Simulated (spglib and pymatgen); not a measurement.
# CaCrO4: one structure

```
CELL_PARAMETERS angstrom
     -3.62197     3.62197     3.13593
      3.62197    -3.62197     3.13593
      3.62197     3.62197    -3.13593
ATOMIC_POSITIONS crystal
  Ca 0.75000 0.25000 0.50000
  Ca 0.00000 0.00000 0.00000
  Cr 0.50000 0.50000 0.00000
  Cr 0.25000 0.75000 0.50000
  O  0.22979 0.90999 0.31980
  O  0.65999 0.84019 0.18020
  O  0.59019 0.90999 0.68020
  O  0.65999 0.47979 0.81980
  O  0.52021 0.34001 0.18020
  O  0.09001 0.77021 0.68020
  O  0.15981 0.34001 0.81980
  O  0.09001 0.40981 0.31980
```

Problem. Give the reciprocal lattice vectors (with 2π) and the volume of the Brillouin zone.

Solution. rows in 1/Å:
```
0.0000  0.8674  1.0018
0.8674  0.0000  1.0018
0.8674  0.8674  0.0000
```

Zone volume 1.507 Å⁻³.

Problem. How many irreducible k-points remain of a Γ-centred 6×6×6 mesh, with time reversal?

Solution. 30 of 216.

Coordinates from mp-19215 of the Materials Project (computed, not measured). Worked out with spglib and pymatgen to 0.01 Å.
